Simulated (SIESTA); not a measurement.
SIESTA 5.4.2, DFT, PBE, numerical atomic orbitals DZP, PseudoDojo PBE standard norm-conserving (rewritten from UPF to PSML): As2S3, atoms displaced (from the phase in space group 2, mp-1189572) (S12As8), 20 atoms. Basis and mesh were picked for this test and aren't claimed converged.

| Property | Result |
|---|---|
| cell | 5.81, 8.96, 10.60 Å; 78.8, 76.8, 89.9° |
| distance to the nearest atom | 2.19 to 2.28 Å |
| task | scf |
| k mesh | 4×2×2 |
| PAO.BasisSize | DZP |
| PAO.EnergyShift | 0.01 Ry |
| MeshCutoff | 300 Ry |
| ElectronicTemperature | 300 K |
| MaxSCFIterations | 200 |
| SCF.DM.Tolerance | 0.0001 |
| Diag.ParallelOverK | true |
| SolutionMethod | diagon (default) |
| Diag.Algorithm | Divide-and-Conquer (default) |
| SCF.H.Tolerance | 0.001 eV (default) |
| k-points | 12 |
| basis orbitals | 300 |
| electrons | 192 |
| real-space mesh | 60×96×108 |

Settings of this run: SCF.Mixer.Method = linear, SCF.Mixer.Weight = 0.25, SCF.Mixer.History = 6, SCF.Mix = Hamiltonian; 2 ranks.

```tsv
iteration	FreeEng (eV)	dDmax	dHmax (eV)
1	-26660.605105	0.767153	5.911729
2	-26665.752565	0.084931	2.505331
3	-26666.413227	0.039297	1.295550
4	-26666.567304	0.018501	0.757297
5	-26666.620382	0.011049	0.468469
6	-26666.641185	0.006008	0.306628
7	-26666.649726	0.004024	0.201314
8	-26666.653322	0.002280	0.134341
9	-26666.654866	0.001643	0.090902
10	-26666.655540	0.001010	0.060632
11	-26666.655839	0.000716	0.042120
12	-26666.655973	0.000448	0.028018
13	-26666.656035	0.000313	0.019916
14	-26666.656063	0.000207	0.013393
15	-26666.656077	0.000141	0.009588
16	-26666.656083	0.000102	0.006572
17	-26666.656086	0.000071	0.004709
18	-26666.656088	0.000051	0.003275
19	-26666.656089	0.000036	0.002350
20	-26666.656089	0.000026	0.001653
21	-26666.656089	0.000021	0.001189
22	-26666.656089	0.000017	0.000844
```

It converged after 22 SCF iterations.

Question: The cycle is slow. Which setting should be changed?

Answer: Several could match; the one computed here: SCF.Mixer.Method = Broyden (12 SCF iterations), all else kept. The first change moves the result by: energy equal as printed, forces (largest component) 0.071 meV/Å, pressure equal as printed. Counts are of single runs.
